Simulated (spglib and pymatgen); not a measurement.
Simulated powder pattern, Co Kα, λ = 1.79026 Å (kinematic, ideal powder, no thermal factors, no anomalous dispersion; the 14 strongest lines at most, above 1 %, up to 2θ = 90°):

```json
[
 {"2θ (°)": "12.32", "I/Imax (%)": "100"},
 {"2θ (°)": "19.67", "I/Imax (%)": "32"},
 {"2θ (°)": "22.47", "I/Imax (%)": "16"},
 {"2θ (°)": "29.25", "I/Imax (%)": "16"},
 {"2θ (°)": "29.81", "I/Imax (%)": "15"},
 {"2θ (°)": "30.83", "I/Imax (%)": "26"},
 {"2θ (°)": "33.32", "I/Imax (%)": "10"},
 {"2θ (°)": "35.22", "I/Imax (%)": "12"},
 {"2θ (°)": "35.41", "I/Imax (%)": "9.9"},
 {"2θ (°)": "37.23", "I/Imax (%)": "34"},
 {"2θ (°)": "38.59", "I/Imax (%)": "29"},
 {"2θ (°)": "39.96", "I/Imax (%)": "11"},
 {"2θ (°)": "45.86", "I/Imax (%)": "24"},
 {"2θ (°)": "48.53", "I/Imax (%)": "13"}
]
```

Task: Which structure gives this pattern?
(A) KGd2CuS4, Cmcm (No. 63), a = 3.9992 Å, b = 13.6687 Å, c = 13.8121 Å, α = β = γ = 90.00°
(B) KNdGeS4, P2₁ (No. 4), a = 6.6696 Å, b = 6.7769 Å, c = 8.7910 Å, α = γ = 90.00°, β = 107.24°
(C) KEuGeS4, P2₁ (No. 4), a = 6.7772 Å, b = 6.6744 Å, c = 8.9059 Å, α = γ = 90.00°, β = 107.73°
(D) KGdGeS4, P2₁ (No. 4), a = 6.5712 Å, b = 6.7353 Å, c = 8.7194 Å, α = γ = 90.00°, β = 106.99°

Result: D, KGdGeS4, P2₁ (No. 4), a = 6.5712 Å, b = 6.7353 Å, c = 8.7194 Å, α = γ = 90.00°, β = 106.99°

Other candidates: KNdGeS4, DFT-relaxed, Materials Project mp-861866; KEuGeS4, DFT-relaxed, Materials Project mp-21903; KGd2CuS4, DFT-relaxed, Materials Project mp-15553.

The structure is the DFT-relaxed one (GGA, GGA+U or r2SCAN) of Materials Project entry mp-1104447. (spglib and pymatgen; tolerance 0.01 Å.)
